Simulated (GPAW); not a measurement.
**Screening of a field by Mg/Ag(110)**

How does Mg/Ag(110) screen a perpendicular field?

Main program and level: GPAW 26.7.0; GPAW, PAW setups; slab in vacuum, relaxation, in the first sound run; inputs show where later runs differ.

## 1. The starting structure

The cell holds 6 atoms: 5 Ag and 1 Mg. Cell: a = 4.090 Å, b = 2.892 Å, c = 25.441 Å, α = 90.0°, β = 90.0°, γ = 90.0°. Vacuum lies along c.

## 2. Relaxation

The atoms are relaxed first, since the surface dipole, and with it the work function, follows the positions of the outer layers. The lowest 3 atoms are held at bulk positions and keep their forces.

Input file run.py:

```python
import json
import numpy as np
from ase import Atoms
from ase.constraints import FixAtoms
from ase.optimize import BFGS
from gpaw import GPAW, PW

slab = Atoms(
    ['Ag', 'Ag', 'Ag', 'Ag', 'Ag', 'Mg'],
    positions=[
        [0.00000, 0.00000, 9.00000],
        [2.04500, 1.44603, 10.44603],
        [0.00000, 0.00000, 11.89207],
        [2.04500, 1.44603, 13.33810],
        [0.00000, 0.00000, 14.78413],
        [2.04500, 1.44603, 16.44093]],
    cell=[[4.09, 0.0, 0.0], [0.0, 2.89207, 0.0], [0.0, 0.0, 25.44093]],
    pbc=[True, True, False])

slab.calc = GPAW(mode=PW(400), xc='PBE', kpts={'size': (8, 11, 1), 'gamma': True},
                 occupations={'name': 'fermi-dirac', 'width': 0.1}, nbands='200%',
                 convergence={'density': 1e-05}, maxiter=200,
                 poissonsolver={'dipolelayer': 'xy'},
                 symmetry={'tolerance': 1e-3, 'extra_ids': [1, 1, 1, 0, 0, 0]}, txt='slab.txt')
result = {}
slab.set_constraint(FixAtoms([0, 1, 2]))
path = []
opt = BFGS(slab, maxstep=0.2)
opt.attach(lambda: path.append((slab.get_potential_energy(), slab.positions.tolist(), slab.get_forces().tolist())))
result['relaxed'] = bool(opt.run(fmax=0.03, steps=40))
result['path'] = path
energy = slab.get_potential_energy()
fermi = slab.calc.get_fermi_level()
v = slab.calc.get_electrostatic_potential().mean((0, 1)) - fermi
n = slab.calc.get_pseudo_density().mean((0, 1))
L = slab.cell[2, 2]
z = np.arange(len(v)) * L / len(v)
low, high = slab.positions[:, 2].min(), slab.positions[:, 2].max()
below, above = np.interp([low - 6.8, high + 6.8], z, v)
slopes = [np.interp(x, z, np.gradient(v, z)) for x in (low - 6.8, high + 6.8)]
eps = np.array([[slab.calc.get_eigenvalues(k, s) for k in range(len(slab.calc.get_ibz_k_points()))]
                for s in range(slab.calc.get_number_of_spins())]) - fermi
top, bottom = eps[eps < 0].max(), eps[eps > 0].min()
dipole = slab.get_dipole_moment()[2]
print(f'energy {energy:.4f} eV, Fermi level {fermi:.4f} eV, dipole {dipole:.5f} e A')
print(f'potential 6.8 A off the faces, from the Fermi level: lower {below:.4f} eV, upper {above:.4f} eV')
print(f'slope of the potential there: lower {slopes[0]:.5f}, upper {slopes[1]:.5f} eV/A')
print(f'nearest levels on the mesh: {top:.4f} and {bottom:.4f} eV')
print('magnetic moment', round(slab.get_magnetic_moment(), 3))
result.update(energy=energy, fermi=fermi, dipole=dipole, below=below, above=above, slopes=slopes, edges=[top, bottom],
              z=z.tolist(), v=v.tolist(), n=n.tolist(), positions=slab.positions.tolist(),
              forces=slab.get_forces(apply_constraint=False).tolist(), moments=slab.get_magnetic_moments().tolist())
json.dump(result, open('result.json', 'w'))
```

Run with:

```sh
OMP_NUM_THREADS=1 OPENBLAS_NUM_THREADS=1 python run.py
```

The program printed:

```text
Step          Energy          fmax
BFGS:    0      -14.666419        0.621236
BFGS:    1      -14.673993        0.592023
BFGS:    2      -14.755965        0.060728
BFGS:    3      -14.756057        0.057031
BFGS:    4      -14.756179        0.046770
BFGS:    5      -14.756369        0.018360
energy -14.7221 eV, Fermi level 0.1822 eV, dipole 0.05045 e A
potential 6.8 A off the faces, from the Fermi level: lower 4.2414 eV, upper 3.4725 eV
slope of the potential there: lower -0.00008, upper 0.00014 eV/A
nearest levels on the mesh: -0.0096 and 0.0027 eV
magnetic moment 0.0
```

The job ended after 27 min (1 thread of Arm Neoverse V2, shared host; peak memory 0.49 GiB).

Step by step:

```tsv
step	energy less that of the first step (eV)	largest force (eV/Å)
1	0.0000	0.6212
2	-0.0075	0.5920
3	-0.0877	0.0607
4	-0.0878	0.0570
5	-0.0879	0.0468
6	-0.0880	0.0184
```

The atoms that moved most (Å):

```tsv
atom	dx	dy	dz	length
Ag5	0.000	0.000	0.196	0.196
Mg6	0.000	0.000	-0.126	0.126
Ag4	0.000	0.000	0.045	0.045
```

The relaxed structure:

```cif
data_structure
_symmetry_space_group_name_H-M 'P 1'
_symmetry_Int_Tables_number 1
_cell_length_a 4.0900
_cell_length_b 2.8921
_cell_length_c 25.4409
_cell_angle_alpha 90.000
_cell_angle_beta 90.000
_cell_angle_gamma 90.000
_cell_volume 300.93
loop_
_atom_site_label
_atom_site_type_symbol
_atom_site_fract_x
_atom_site_fract_y
_atom_site_fract_z
_atom_site_occupancy
Ag1 Ag 0.00000 0.00000 0.35376 1
Ag2 Ag 0.50000 0.50000 0.41060 1
Ag3 Ag 0.00000 0.00000 0.46744 1
Ag4 Ag 0.50000 0.50000 0.52603 1
Ag5 Ag 0.00000 0.00000 0.58880 1
Mg6 Mg 0.50000 0.50000 0.64130 1
```

Numbers from this step:

| Quantity | Value |
| --- | --- |
| dipole along the normal | 0.05045 e·Å |
| levels nearest the Fermi level on the mesh | -0.009614, 0.002692 eV from the Fermi level |
| upper work function | 3.473 eV |
| lower work function | 4.241 eV |

The electrostatic potential energy of an electron (without an applied field's), less the Fermi level, planar mean oscillates, so the rows of the table below give means over windows of 1.54 Å about each position, cut where the curve ends. Its maxima inside the range that stand out by 2 % of the span (Å: eV): 1.8: 4.24, 9.8: -4.55, 11.1: -4.74, 12.6: -4.21, 14.2: -3.16, 15.8: -5.18. Its minima: 9.0: -11.4, 10.5: -11.8, 11.9: -11.9, 13.4: -11.8, 15.1: -12.4, 16.3: -7.05.

Table of electrostatic potential energy of an electron (without an applied field's), less the Fermi level, planar mean by z; means over each step:

z (Å), electrostatic potential energy of an electron (without an applied field's), less the Fermi level, planar mean (eV) and a bar from the least value:
```
     0.77        4.2 ##############################
     2.31        4.2 ##############################
     3.85        4.2 ##############################
     5.39        4.2 ##############################
     6.93        4.0 #############################
     8.47       -4.0 ##########
    10.01       -8.2 
    11.55       -8.2 
    13.09       -7.8 #
    14.63       -7.8 #
    16.17       -5.6 ######
    17.71        1.8 ########################
    19.25        3.4 ############################
    20.79        3.5 ############################
    22.33        3.5 ############################
    23.87        3.5 ############################
```

The pseudo valence density, planar mean oscillates, so the rows of the table below give means over windows of 1 Å about each position, cut where the curve ends. Its maxima inside the range that stand out by 2 % of the span (Å: e/Å³): 8.9: 1.53, 10.4: 1.60, 11.9: 1.63, 13.4: 1.61, 15.1: 1.58, 16.3: 1.21. Its minima: 9.8: 0.493, 11.2: 0.504, 12.7: 0.473, 14.2: 0.389, 15.7: 0.369.

Pseudo valence density, planar mean against z; means over each step:

```tsv
z (Å)	pseudo valence density, planar mean (e/Å³)
5	5.6e-5
6	6.5e-4
7	0.00800
8	0.161
9	1.14
10	0.931
11	0.856
12	1.15
13	0.958
14	0.716
15	1.15
16	0.721
17	0.226
18	0.0165
19	0.00247
20	2.9e-4
21	3.5e-5
```

The relaxation lowered the energy of the cell by 0.0880 eV (energies extrapolated to zero smearing; the optimiser's log prints free energies). The largest force left on a free atom is 0.018 eV/Å.

## 3. The slab's potential

The work function is the vacuum plateau of the electrostatic potential less the Fermi level; a dipole layer lets the two faces have plateaus of their own.

This step: GPAW, PAW setups; slab in vacuum (GPAW 26.7.0).

Edit run.py of step 2 so:

```diff
@@ -3,4 +3,2 @@
 from ase import Atoms
-from ase.constraints import FixAtoms
-from ase.optimize import BFGS
 from gpaw import GPAW, PW
@@ -13,5 +11,5 @@
         [0.00000, 0.00000, 11.89207],
-        [2.04500, 1.44603, 13.33810],
-        [0.00000, 0.00000, 14.78413],
-        [2.04500, 1.44603, 16.44093]],
+        [2.04500, 1.44603, 13.38281],
+        [0.00000, 0.00000, 14.97973],
+        [2.04500, 1.44603, 16.31533]],
     cell=[[4.09, 0.0, 0.0], [0.0, 2.89207, 0.0], [0.0, 0.0, 25.44093]],
@@ -23,10 +21,4 @@
                  poissonsolver={'dipolelayer': 'xy'},
-                 symmetry={'tolerance': 1e-3, 'extra_ids': [1, 1, 1, 0, 0, 0]}, txt='slab.txt')
+                 symmetry={'tolerance': 1e-3}, txt='slab.txt')
 result = {}
-slab.set_constraint(FixAtoms([0, 1, 2]))
-path = []
-opt = BFGS(slab, maxstep=0.2)
-opt.attach(lambda: path.append((slab.get_potential_energy(), slab.positions.tolist(), slab.get_forces().tolist())))
-result['relaxed'] = bool(opt.run(fmax=0.03, steps=40))
-result['path'] = path
 energy = slab.get_potential_energy()
```

The program printed:

```text
energy -14.7221 eV, Fermi level 0.1822 eV, dipole 0.05033 e A
potential 6.8 A off the faces, from the Fermi level: lower 4.2414 eV, upper 3.4723 eV
slope of the potential there: lower -0.00008, upper 0.00010 eV/A
nearest levels on the mesh: -0.0096 and 0.0027 eV
magnetic moment 0.0
```

The job ended after 8.8 min (1 thread; peak memory 0.49 GiB).

Numbers from this step:

```yaml
dipole_along_the_normal: 0.05033 e·Å
levels_nearest_the_fermi_level_on_the_mesh: -0.009616, 0.002687 eV from the Fermi level
upper_work_function: 3.472 eV
```

The electrostatic potential energy of an electron (without an applied field's), less the Fermi level, planar mean oscillates, so the rows of the table below give means over windows of 1.54 Å about each position, cut where the curve ends. Its maxima inside the range that stand out by 2 % of the span (Å: eV): 1.8: 4.24, 9.8: -4.55, 11.1: -4.74, 12.6: -4.20, 14.2: -3.16, 15.8: -5.18. Its minima: 9.0: -11.4, 10.5: -11.8, 11.9: -11.9, 13.4: -11.8, 15.1: -12.4, 16.3: -7.05.

Electrostatic potential energy of an electron (without an applied field's), less the Fermi level, planar mean against z; means over each step:

```tsv
z (Å)	electrostatic potential energy of an electron (without an applied field's), less the Fermi level, planar mean (eV)
0.77	4.19
2.31	4.24
3.85	4.24
5.39	4.24
6.93	3.99
8.47	-3.96
10.01	-8.15
11.55	-8.17
13.09	-7.79
14.63	-7.76
16.17	-5.56
17.71	1.83
19.25	3.40
20.79	3.47
22.33	3.47
23.87	3.47
```

The pseudo valence density, planar mean oscillates, so the rows of the table below give means over windows of 0.5 Å about each position, cut where the curve ends. Its maxima inside the range that stand out by 2 % of the span (Å: e/Å³): 8.90: 1.53, 10.39: 1.60, 11.87: 1.63, 13.36: 1.61, 15.05: 1.58, 16.32: 1.21. Its minima: 9.75: 0.493, 11.24: 0.504, 12.72: 0.473, 14.20: 0.389, 15.69: 0.369.

Table of pseudo valence density, planar mean by z; means over each step:

z (Å), pseudo valence density, planar mean (e/Å³) and a bar:
```
      5.5       0.00 
      6.0       0.00 
      6.5       0.00 
      7.0       0.01 
      7.5       0.03 #
      8.0       0.11 ##
      8.5       0.62 #############
      9.0       1.37 #############################
      9.5       0.76 ################
     10.0       0.85 ##################
     10.5       1.39 ##############################
     11.0       0.70 ###############
     11.5       0.93 ####################
     12.0       1.35 #############################
     12.5       0.62 #############
     13.0       0.93 ####################
     13.5       1.33 #############################
     14.0       0.56 ############
     14.5       0.75 ################
     15.0       1.39 ##############################
     15.5       0.65 ##############
     16.0       0.70 ###############
     16.5       0.82 ##################
     17.0       0.12 ###
     17.5       0.03 #
     18.0       0.02 
     18.5       0.01 
     19.0       0.00 
     19.5       0.00 
     20.0       0.00 
     20.5       0.00
```

Force by atom:

```tsv
atom	x (eV/Å)	y (eV/Å)	z (eV/Å)	size
Ag1	0.000	0.000	0.052	0.052
Ag2	0.000	0.000	-0.299	0.299
Ag3	0.000	0.000	0.242	0.242
Ag4	0.000	0.000	0.018	0.018
Ag5	0.000	0.000	0.005	0.005
Mg6	0.000	0.000	-0.018	0.018
```

The potential is flat to 1.0e-4 eV/Å where it is read, so the vacuum is wide enough.

## 4. Field on

A uniform field along the normal polarises the slab; the atoms stay fixed, so this is the electronic response alone.

Edit run.py of step 3 so:

```diff
@@ -4,2 +4,3 @@
 from gpaw import GPAW, PW
+from gpaw.external import ConstantElectricField
 
@@ -21,2 +22,3 @@
                  poissonsolver={'dipolelayer': 'xy'},
+                 external=ConstantElectricField(-0.2, [0, 0, 1]),
                  symmetry={'tolerance': 1e-3}, txt='slab.txt')
```

The program printed:

```text
energy -14.7259 eV, Fermi level 0.1561 eV, dipole -0.08979 e A
potential 6.8 A off the faces, from the Fermi level: lower 3.2142 eV, upper 4.5876 eV
slope of the potential there: lower -0.00004, upper 0.00012 eV/A
nearest levels on the mesh: -0.0137 and 0.0037 eV
magnetic moment 0.0
```

Wall time 8.2 min (1 thread); peak memory 0.67 GiB.

Numbers from this step:

```yaml
dipole_along_the_normal: -0.08979 e·Å
levels_nearest_the_fermi_level_on_the_mesh: -0.01365, 0.003698 eV from the Fermi level
potential_below_the_slab_the_applied_field_s_own_ramp_left_out: 3.214 eV from the Fermi level
potential_above_the_slab_the_applied_field_s_own_ramp_left_out: 4.588 eV from the Fermi level
```

The electrostatic potential energy of an electron (without an applied field's), less the Fermi level, planar mean oscillates, so the rows of the table below give means over windows of 1.54 Å about each position, cut where the curve ends. Its maxima inside the range that stand out by 2 % of the span (Å: eV): 9.8: -5.14, 11.1: -5.06, 12.6: -4.23, 14.2: -2.86, 15.8: -4.56, 24.5: 4.59. Its minima: 9.0: -12.1, 10.5: -12.2, 11.9: -12.0, 13.4: -11.6, 14.9: -12.0, 16.3: -6.33.

The electrostatic potential energy of an electron (without an applied field's), less the Fermi level, planar mean by z; means over each step:

z (Å), electrostatic potential energy of an electron (without an applied field's), less the Fermi level, planar mean (eV) and a bar from the least value:
```
     0.77        3.3 ###########################
     2.31        3.2 ###########################
     3.85        3.2 ###########################
     5.39        3.2 ###########################
     6.93        3.0 ##########################
     8.47       -4.8 #########
    10.01       -8.7 
    11.55       -8.4 #
    13.09       -7.7 ##
    14.63       -7.4 ###
    16.17       -4.9 #########
    17.71        2.8 ##########################
    19.25        4.5 ##############################
    20.79        4.6 ##############################
    22.33        4.6 ##############################
    23.87        4.6 ##############################
```

Force by atom:

```tsv
atom	x (eV/Å)	y (eV/Å)	z (eV/Å)	size
Ag1	0.000	0.000	0.049	0.049
Ag2	0.000	0.000	-0.293	0.293
Ag3	0.000	0.000	0.234	0.234
Ag4	0.000	0.000	0.023	0.023
Ag5	0.000	0.000	-0.001	0.001
Mg6	0.000	0.000	-0.011	0.011
```

The dipole is now -0.0898 e Å, against 0.050 in the run without a field.

## 5. In a field

Edit run.py of step 4 so:

```diff
@@ -22,3 +22,3 @@
                  poissonsolver={'dipolelayer': 'xy'},
-                 external=ConstantElectricField(-0.2, [0, 0, 1]),
+                 external=ConstantElectricField(-0.1, [0, 0, 1]),
                  symmetry={'tolerance': 1e-3}, txt='slab.txt')
```

The program printed:

```text
energy -14.7205 eV, Fermi level 0.1700 eV, dipole -0.01955 e A
potential 6.8 A off the faces, from the Fermi level: lower 3.7277 eV, upper 4.0267 eV
slope of the potential there: lower -0.00006, upper 0.00012 eV/A
nearest levels on the mesh: -0.0117 and 0.0033 eV
magnetic moment 0.0
```

The job ended after 7.4 min (1 thread; peak memory 0.67 GiB).

Numbers from this step:

```yaml
dipole_along_the_normal: -0.01955 e·Å
levels_nearest_the_fermi_level_on_the_mesh: -0.01168, 0.003272 eV from the Fermi level
potential_below_the_slab_the_applied_field_s_own_ramp_left_out: 3.728 eV from the Fermi level
potential_above_the_slab_the_applied_field_s_own_ramp_left_out: 4.027 eV from the Fermi level
```

The electrostatic potential energy of an electron (without an applied field's), less the Fermi level, planar mean oscillates, so the rows of the table below give means over windows of 1.54 Å about each position, cut where the curve ends. Its maxima inside the range that stand out by 2 % of the span (Å: eV): 9.8: -4.84, 11.1: -4.90, 12.6: -4.22, 14.2: -3.01, 15.8: -4.87. Its minima: 9.0: -11.8, 10.5: -12.0, 11.9: -12.0, 13.4: -11.7, 15.1: -12.2, 16.3: -6.69.

Electrostatic potential energy of an electron (without an applied field's), less the Fermi level, planar mean against z; means over each step:

```tsv
z (Å)	electrostatic potential energy of an electron (without an applied field's), less the Fermi level, planar mean (eV)
0.77	3.75
2.31	3.73
3.85	3.73
5.39	3.72
6.93	3.49
8.47	-4.38
10.01	-8.42
11.55	-8.29
13.09	-7.76
14.63	-7.57
16.17	-5.22
17.71	2.32
19.25	3.95
20.79	4.02
22.33	4.03
23.87	4.03
```

Force by atom:

```tsv
atom	x (eV/Å)	y (eV/Å)	z (eV/Å)	size
Ag1	0.000	0.000	0.047	0.047
Ag2	0.000	0.000	-0.298	0.298
Ag3	0.000	0.000	0.236	0.236
Ag4	0.000	0.000	0.019	0.019
Ag5	0.000	0.000	0.001	0.001
Mg6	0.000	0.000	-0.015	0.015
```

The dipole is now -0.0195 e Å, against 0.050 in the run without a field.

## 6. Field on

Edit run.py of step 5 so:

```diff
@@ -22,3 +22,3 @@
                  poissonsolver={'dipolelayer': 'xy'},
-                 external=ConstantElectricField(-0.1, [0, 0, 1]),
+                 external=ConstantElectricField(-0.05, [0, 0, 1]),
                  symmetry={'tolerance': 1e-3}, txt='slab.txt')
```

The program printed:

```text
energy -14.7204 eV, Fermi level 0.1765 eV, dipole 0.01533 e A
potential 6.8 A off the faces, from the Fermi level: lower 3.9837 eV, upper 3.7492 eV
slope of the potential there: lower -0.00006, upper 0.00012 eV/A
nearest levels on the mesh: -0.0106 and 0.0029 eV
magnetic moment 0.0
```

The job ended after 7.8 min (1 thread; peak memory 0.67 GiB).

The electrostatic potential energy of an electron (without an applied field's), less the Fermi level, planar mean oscillates, so the rows of the table below give means over windows of 1.54 Å about each position, cut where the curve ends. Its maxima inside the range that stand out by 2 % of the span (Å: eV): 9.8: -4.69, 11.1: -4.82, 12.6: -4.21, 14.2: -3.08, 15.8: -5.02. Its minima: 9.0: -11.6, 10.5: -11.9, 11.9: -11.9, 13.4: -11.7, 15.1: -12.3, 16.3: -6.87.

Table of electrostatic potential energy of an electron (without an applied field's), less the Fermi level, planar mean by z; means over each step:

z (Å), electrostatic potential energy of an electron (without an applied field's), less the Fermi level, planar mean (eV) and a bar from the least value:
```
     0.77        4.0 ##############################
     2.31        4.0 ##############################
     3.85        4.0 ##############################
     5.39        4.0 ##############################
     6.93        3.7 #############################
     8.47       -4.2 ##########
    10.01       -8.3 
    11.55       -8.2 
    13.09       -7.8 #
    14.63       -7.7 ##
    16.17       -5.4 #######
    17.71        2.1 #########################
    19.25        3.7 #############################
    20.79        3.7 #############################
    22.33        3.7 #############################
    23.87        3.7 #############################
```

## 7. In a field

Edit run.py of step 6 so:

```diff
@@ -22,3 +22,3 @@
                  poissonsolver={'dipolelayer': 'xy'},
-                 external=ConstantElectricField(-0.05, [0, 0, 1]),
+                 external=ConstantElectricField(0.05, [0, 0, 1]),
                  symmetry={'tolerance': 1e-3}, txt='slab.txt')
```

The program printed:

```text
energy -14.7255 eV, Fermi level 0.1872 eV, dipole 0.08524 e A
potential 6.8 A off the faces, from the Fermi level: lower 4.5006 eV, upper 3.1966 eV
slope of the potential there: lower -0.00008, upper 0.00013 eV/A
nearest levels on the mesh: -0.0087 and 0.0026 eV
magnetic moment 0.0
```

Elapsed: 9.2 min, on 1 thread; peak memory 0.67 GiB.

(Continued in part 2 of 2.)

[Logs are printed without paths, hosts, clocks, repeated set-up lines and the standing remarks that a program may print on its own settings, such as how far it seeks lower states.]

[Hosts, paths, dates, database ids (printed as entryN), source tags and the programs' standing remarks are cut or masked in the printed files.]
